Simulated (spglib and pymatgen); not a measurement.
# Hg2Mo2O7: one structure

Space group P2/c (No. 13); a = 6.033 Å, b = 3.973 Å, c = 14.449 Å, α = γ = 90.00°, β = 104.63°

```json
[
 {"atom": "Hg", "site": "4g", "symmetry": "1", "x": "0.1453", "y": "0.3353", "z": "0.0637"},
 {"atom": "Mo", "site": "4g", "symmetry": "1", "x": "0.3106", "y": "0.0353", "z": "0.8155"},
 {"atom": "O", "site": "2e", "symmetry": "2", "x": "0.0000", "y": "0.0426", "z": "0.2500"},
 {"atom": "O", "site": "4g", "symmetry": "1", "x": "0.3097", "y": "0.5290", "z": "0.3039"},
 {"atom": "O", "site": "4g", "symmetry": "1", "x": "0.2940", "y": "0.0253", "z": "0.4307"},
 {"atom": "O", "site": "4g", "symmetry": "1", "x": "0.3657", "y": "0.0315", "z": "0.1688"}
]
```

Problem. Compute the powder pattern for Cu Kα radiation (λ = 1.54184 Å).

Solution. Simulated powder pattern, Cu Kα, λ = 1.54184 Å (kinematic, ideal powder, no thermal factors, no anomalous dispersion; the 30 strongest lines at most, above 1 %, up to 2θ = 90°):

```json
[
 {"2θ (°)": "12.66", "I/Imax (%)": "18", "hkl": "(002)"},
 {"2θ (°)": "15.18", "I/Imax (%)": "26", "hkl": "(100)"},
 {"2θ (°)": "17.16", "I/Imax (%)": "85", "hkl": "(-1 0 2)"},
 {"2θ (°)": "25.79", "I/Imax (%)": "56", "hkl": "(012)"},
 {"2θ (°)": "26.20", "I/Imax (%)": "100", "hkl": "(-1 0 4)"},
 {"2θ (°)": "26.99", "I/Imax (%)": "21", "hkl": "(-1 1 1)"},
 {"2θ (°)": "27.15", "I/Imax (%)": "29", "hkl": "(110)"},
 {"2θ (°)": "28.33", "I/Imax (%)": "55", "hkl": "(-1 1 2)"},
 {"2θ (°)": "28.79", "I/Imax (%)": "84", "hkl": "(111)"},
 {"2θ (°)": "29.55", "I/Imax (%)": "68", "hkl": "(013)"},
 {"2θ (°)": "30.05", "I/Imax (%)": "43", "hkl": "(-2 0 2)"},
 {"2θ (°)": "30.63", "I/Imax (%)": "22", "hkl": "(200)"},
 {"2θ (°)": "31.71", "I/Imax (%)": "15", "hkl": "(112)"},
 {"2θ (°)": "33.03", "I/Imax (%)": "45", "hkl": "(104)"},
 {"2θ (°)": "34.71", "I/Imax (%)": "19", "hkl": "(-2 0 4)"},
 {"2θ (°)": "35.61", "I/Imax (%)": "20", "hkl": "(113)"},
 {"2θ (°)": "36.22", "I/Imax (%)": "23", "hkl": "(202)"},
 {"2θ (°)": "37.46", "I/Imax (%)": "27", "hkl": "(-2 1 1)"},
 {"2θ (°)": "39.23", "I/Imax (%)": "38", "hkl": "(-2 1 3)+(-1 1 5)"},
 {"2θ (°)": "39.41", "I/Imax (%)": "31", "hkl": "(015)"},
 {"2θ (°)": "40.15", "I/Imax (%)": "23", "hkl": "(211)"},
 {"2θ (°)": "49.96", "I/Imax (%)": "17", "hkl": "(-1 1 7)"},
 {"2θ (°)": "51.19", "I/Imax (%)": "17", "hkl": "(-3 1 1)+(116)"},
 {"2θ (°)": "51.52", "I/Imax (%)": "16", "hkl": "(-3 1 3)"},
 {"2θ (°)": "51.86", "I/Imax (%)": "24", "hkl": "(302)"},
 {"2θ (°)": "52.35", "I/Imax (%)": "44", "hkl": "(008)+(310)"},
 {"2θ (°)": "53.16", "I/Imax (%)": "20", "hkl": "(-3 0 6)"},
 {"2θ (°)": "54.05", "I/Imax (%)": "17", "hkl": "(123)"},
 {"2θ (°)": "55.40", "I/Imax (%)": "18", "hkl": "(-2 2 1)"},
 {"2θ (°)": "56.73", "I/Imax (%)": "16", "hkl": "(-1 2 5)+(-2 2 3)"}
]
```

Structure: Materials Project mp-30136, relaxed with DFT. Worked out with spglib and pymatgen to 0.01 Å.
